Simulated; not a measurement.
The compound is TcO2 (1T sheet).

The cell holds 3 atoms: 1 Tc and 2 O. Cell: a = 2.758 Å, b = 2.758 Å, c = 28.793 Å, α = 90.0°, β = 90.0°, γ = 120.0°. Vacuum lies along c.

```
Tc O
1.0
     1.95047   -1.95047    0.00000
    -1.95047    0.00000   -1.95047
    16.62358   16.62358  -16.62358
Tc O
1 2
Direct
  0.00000 0.00000 0.32120
  0.33333 0.66667 0.36418
  0.66667 0.33333 0.27821
```

The structure was relaxed with PBEsol. The structure was generated from a model, not taken from a measurement. The runs that relaxed it are not among those shown. The program's search for lower electronic states was switched off, so nothing shows that the state found is the lowest. PAW set soft_2, made with PBE.

A constrained-RPA run (non-magnetic PBEsol; Tc d + anion p, bands v8 to c3, 6×6×1 mesh, medium accuracy) builds 11 functions on bands 13 eV wide, with 15.0 electrons in the window. The bare on-site interaction is 16.2 eV and the bare J 0.63 eV.

Q: Estimate U, U′ and J.

On the Tc d shell, U = 9.52 eV (59 % of the bare value), U′ = 8.54 eV, J = 0.49 eV.

The parent state is non-magnetic and the interaction static (zero frequency); U depends on the window and the orbitals, so it belongs to this model alone. A window that holds the anion p bands defines a model with explicit ligands; its U belongs to that model and is not the U of DFT+U.

Measured cost: 4.4 min on 4 threads of Arm Neoverse V2, shared host (SCF and constrained RPA, PBEsol, TcO2, 3 atoms, k-mesh 12×12×1, cutoff 500 eV, screening k-mesh 6×6×1).

[Paths, hosts, dates, memory and timing lines, banners, echoed tables and standing remarks are left out of the program output.]

[Logs are printed without paths, hosts, clocks, repeated set-up lines and the standing remarks that a program may print on its own settings, such as how far it seeks lower states.]

[Runs of the session that timed out or met a known fault of the program may be left out.]

[Hosts, paths, dates, database ids (printed as entryN), source tags and the programs' standing remarks are cut or masked in the printed files.]
